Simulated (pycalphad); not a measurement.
CALPHAD calculation (pycalphad, COST 507 light-alloy database (1999)), 1 atm. The database dates from 1999; later assessments differ in places, in temperatures and in the compounds included.

Molar enthalpy of Zn-15.85Sn (wt.%) in equilibrium (SER reference):

```csv
T (K),H (kJ/mol),phases
850,24.50,liquid
810,23.29,liquid
770,22.07,liquid
730,20.86,liquid
690,19.64,liquid
670,19.04,liquid
650,15.47,liquid + hcp (Zn)
610,10.51,hcp (Zn) + liquid
570,8.81,hcp (Zn) + liquid
530,7.38,hcp (Zn) + liquid
490,6.08,hcp (Zn) + liquid
470,4.55,hcp (Zn) + bct (Sn)
450,4.00,hcp (Zn) + bct (Sn)
410,2.92,hcp (Zn) + bct (Sn)
370,1.86,hcp (Zn) + bct (Sn)
330,0.82,hcp (Zn) + bct (Sn)
```

Cooling from 670 K to 470 K, across the freezing range, releases 14.5 kJ/mol, or 206 J/g. The slope is 30 J/(mol K) in the liquid and 27 J/(mol K) just below the solidus, where it includes any heat of precipitation. Liquidus 659 K, solidus 472 K. Changes were sought between steps of 20 K, so a narrower field can be missed.
